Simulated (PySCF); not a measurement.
Gas-phase reaction: Si(CH3)4 + 2 CH3SiH2 → 3 CH3SiH3 + C3H4 (propyne)

Computed with PySCF and rigid-rotor harmonic-oscillator thermochemistry at 1 bar. † marks an energy on the PBE0/def2-TZVP geometry and frequencies; other levels use their own. 6-31G* has spherical d functions here. Open shells (unrestricted): CH3SiH2 (multiplicity 2); the rest are closed-shell singlets. B3LYP is the form with VWN-RPA correlation. CH3SiH2: computed as isolated molecules; such fragments, hydroxides, amides, oligomers or adducts are transient or little studied in the gas.

```tsv
level	ΔH°(298 K), kJ
B3LYP/def2-TZVP†	14
BLYP/def2-TZVP†	…
HF/6-31G*	64
HF/def2-TZVP†	…
PBE/def2-SVP	…
PBE0/def2-TZVP	73
r2SCAN/def2-TZVP†	80
ωB97M-V/def2-TZVP†	…
```

Task: Fill in the missing entries.

Result: 
- BLYP/def2-TZVP†, ΔH°(298 K), kJ: -4
- HF/def2-TZVP†, ΔH°(298 K), kJ: 48
- PBE/def2-SVP, ΔH°(298 K), kJ: 57
- ωB97M-V/def2-TZVP†, ΔH°(298 K), kJ: 33
